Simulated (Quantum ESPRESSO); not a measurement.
# Quadrupole interaction in BaHBrO

```xyz
16
Lattice="7.6233 0.0000 0.0000 0.0000 4.4105 0.0000 0.0000 0.0000 10.5088" Properties=species:S:1:pos:R:3 pbc="T T T"
Ba     1.5050     1.1026     9.5405
Ba     6.1183     3.3079     0.9683
Ba     2.3067     3.3079     4.2861
Ba     5.3167     1.1026     6.2227
H      1.9967     1.1026     6.2870
H      5.6266     3.3079     4.2218
H      1.8150     3.3079     1.0326
H      5.8084     1.1026     9.4762
Br     0.2720     3.3079     7.1139
Br     7.3513     1.1026     3.3949
Br     3.5397     1.1026     1.8595
Br     4.0837     3.3079     8.6492
O      2.7446     1.1026     5.6748
O      4.8787     3.3079     4.8339
O      1.0670     3.3079     0.4205
O      6.5563     1.1026    10.0883
```
Geometry: a computed entry of the Materials Project; it was not checked against measured cells. It is BaHBrO in Pnma; whether this form has been observed was not checked. Stability against distortions was not tested. Forces on the atoms reach 0.22 eV/Å at this level.

Principal values are ordered |Vxx| ≤ |Vyy| ≤ |Vzz|, η = (Vxx − Vyy)/Vzz, and C_Q = eQVzz/h is given by its size. Cores are frozen. Against all-electron runs on small test molecules, this scheme's |Vzz| missed by −3 to +1 % on H, −5 % on Br, −2 to +6 % on O. Ba had no test against all-electron runs. Spin–orbit coupling is left out, a limit on Ba. Static lattice: thermal averaging is not included.

Quadrupole moments taken as inputs (sizes, barn, from the tables of PySCF and pymatgen): ¹³⁷Ba 0.245, ²H 0.00286, ⁷⁹Br 0.313, ¹⁷O 0.0256.

Q: What do the calculations give at each independent site (field gradients by PBE PAW (JTH datasets; density from pw.x of a modified build of Quantum ESPRESSO, gradients reconstructed from it by a script), 30 Ha, k-mesh 3×5×2 through Γ)?

A: 
```csv
site,site symmetry,Vzz (a.u.),η_Q,∣C_Q∣ (MHz)
"Ba (atoms 1, 2, 3, 4)",m,1.086,0.64,62.5 (¹³⁷Ba)
"H (atoms 5, 6, 7, 8)",m,0.468,0.01,0.31 (²H)
"Br (atoms 9, 10, 11, 12)",m,-0.330,0.82,24.3 (⁷⁹Br)
"O (atoms 13, 14, 15, 16)",m,1.339,0.06,8.05 (¹⁷O)
```
